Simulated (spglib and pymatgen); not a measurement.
# Ba2TbTaO6: a form to analyse

Given:

```
CELL_PARAMETERS angstrom
      0.00000     4.28001     4.28001
      4.28001     0.00000     4.28001
      4.28001     4.28001     0.00000
ATOMIC_POSITIONS crystal
  Ba 0.25000 0.25000 0.25000
  Ba 0.75000 0.75000 0.75000
  Tb 0.50000 0.50000 0.50000
  Ta 0.00000 0.00000 0.00000
  O  0.76482 0.23518 0.23518
  O  0.23518 0.76482 0.76482
  O  0.23518 0.76482 0.23518
  O  0.76482 0.23518 0.76482
  O  0.23518 0.23518 0.76482
  O  0.76482 0.76482 0.23518
```

Task: Determine the space group and list the independent atoms.

Result: Cubic, point group m-3m, Pearson symbol cF40; the primitive cell holds 10 atoms. Sites, in one of the equivalent choices of origin:

Space group Fm-3m (No. 225); a = 8.5600 Å, b = 8.5600 Å, c = 8.5600 Å, α = 90.00°, β = 90.00°, γ = 90.00°

```json
[
 {"atom": "Ba", "site": "8c", "symmetry": "-43m", "x": "0.2500", "y": "0.2500", "z": "0.2500"},
 {"atom": "Tb", "site": "4b", "symmetry": "m-3m", "x": "0.5000", "y": "0.5000", "z": "0.5000"},
 {"atom": "Ta", "site": "4a", "symmetry": "m-3m", "x": "0.0000", "y": "0.0000", "z": "0.0000"},
 {"atom": "O", "site": "24e", "symmetry": "4m.m", "x": "0.0000", "y": "0.0000", "z": "0.2352"}
]
```

The structure is the DFT-relaxed one (GGA, GGA+U or r2SCAN) of Materials Project entry mp-1207065. By spglib and pymatgen, symprec 0.01 Å.
